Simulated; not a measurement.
DFT, LDA, plane waves, its soft PAW files of 3 December, spin-polarised: Lu(CuO2)2, supercell, atoms displaced (from the phase in space group 88, mp-754674) (O8Cu4Lu2), 14 atoms, spin-polarised from a ferromagnetic start (1 μB on Cu). Basis and mesh were picked for this test and aren't claimed converged.

```yaml
cell: 6.14, 6.14, 6.14 Å; 126.4, 126.4, 79.3°
distance_to_the_nearest_atom: 1.82 to 2.27 Å
task: single point
k mesh: 4×4×4
hamiltonian.xc: lda
kind_of_files: paw
scf.occupations.method: fermi_dirac
scf.occupations.width: 0.05 eV
output.forces: true
magnetization.spin_polarized: true
binding of workers (--pin): off
k-point pools (--kpoint-pools): 1
memory maximum (--max-ram): 8GiB
accuracy: medium (default)
basis.precision: auto (default)
basis.xc_grid: 1 (default)
scf.eigensolver.kind: auto (default)
scf.convergence.dr2_threshold: 1e-07 (default)
scf.lower_state_search: light (default)
k-points after symmetry (for each spin): 36
bands_at_the_start: 107
electrons: 174
plane waves at Γ: 2847
cutoff (eV): 420
FFT grid: 45×45×45
symmetry_operations: 1
```

Settings of this run: scf.mixing.algorithm = anderson, scf.mixing.preconditioner = auto, scf.mixing.ndim = 1, scf.algorithm = auto; 4 threads.

```tsv
iteration	dr2 (eV)	Hψ
1	6.24e1	32990
2	1.54e1	17229
3	1.13e1	15699
4	7.53e0	10189
5	5.16e0	10500
6	3.80e0	9379
7	2.96e0	10354
8	2.47e0	10019
9	2.36e0	10629
10	2.44e0	11117
11	3.10e0	12028
12	3.84e0	14641
13	6.03e0	16522
14	7.68e0	18817
…	…	…
32	1.32e1	19858
33	1.32e1	20932
34	1.32e1	20259
35	1.32e1	20450
36	1.32e1	20418
37	1.32e1	20690
38	1.32e1	20223
39	1.32e1	20491
…	…	…
55	5.52e-6	42184
56	9.80e-4	46562
57	3.09e-5	49767
58	1.07e-6	31831
59	1.25e-7	25838
60	1.64e-8	31632
61	3.30e-9	26787
62	3.29e-9	24639
```

It converged after 62 SCF iterations. The residual passes the threshold 2 iterations ahead of the end: the program's stop has further conditions (on the energy's change, on-site and spin residuals, and checks that can put off the close).

Question: Which change of one setting makes this cycle converge in far fewer steps?

Answer: One answer among several that fit: scf.mixing.ndim = 16 (29 SCF iterations) or scf.mixing.ndim = not set (31 SCF iterations), all else kept. The other changes of this size gave: scf.mixing.ndim = 4 (35). With more settings changed, the fewest of all runs of this system: scf.mixing.algorithm = auto (default), scf.mixing.ndim = not set, scf.algorithm = direct_min (17). In that run the program took: scf.eigensolver.kind band_cg, --slots 4. The first change moves the result by: energy under 0.001 meV/atom, forces (largest component) 0.038 meV/Å, magnetization under 0.001 μB/atom, absolute magnetization under 0.001 μB/atom. Counts are of single runs.

Keys are those of the program.
